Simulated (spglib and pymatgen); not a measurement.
Rb₂O structure problem

The cell below is in an arbitrary setting: basis, origin, orientation and order of atoms are not standard.

```
CELL_PARAMETERS angstrom
      0.21529     6.51905     6.51588
      4.37091    -6.51905     0.00000
      4.15562     0.00000    -6.51588
ATOMIC_POSITIONS crystal
  O  0.39705 0.17216 0.81128
  O  0.14705 0.42216 0.06128
  O  0.89705 0.67216 0.31128
  O  0.64705 0.92216 0.56128
  Rb 0.93007 0.35434 0.61715
  Rb 0.43007 0.85434 0.11715
  Rb 0.32923 0.95518 0.51631
  Rb 0.36403 0.48998 0.50541
  Rb 0.86403 0.98998 0.00541
  Rb 0.46487 0.38914 0.10625
  Rb 0.82923 0.45518 0.01631
  Rb 0.96487 0.88914 0.60625
```

**Question.** Find the space group, the conventional cell and the occupied Wyckoff positions.

**Answer.** Monoclinic, point group 2/m, Pearson symbol mP6; the primitive cell holds 6 atoms. Sites, in one of the equivalent choices of origin:

Space group P2₁/c (No. 14); a = 4.3709 Å, b = 6.5191 Å, c = 7.7283 Å, α = 90.00°, β = 122.53°, γ = 90.00°

| atom | site | symmetry | x | y | z |
|---|---|---|---|---|---|
| Rb | 4e | 1 | 0.2152 | 0.3508 | 0.2272 |
| O | 2d | -1 | 0.5000 | 0.0000 | 0.5000 |

Structure: Materials Project mp-755459, relaxed with DFT. Analysis: spglib and pymatgen, 0.01 Å.
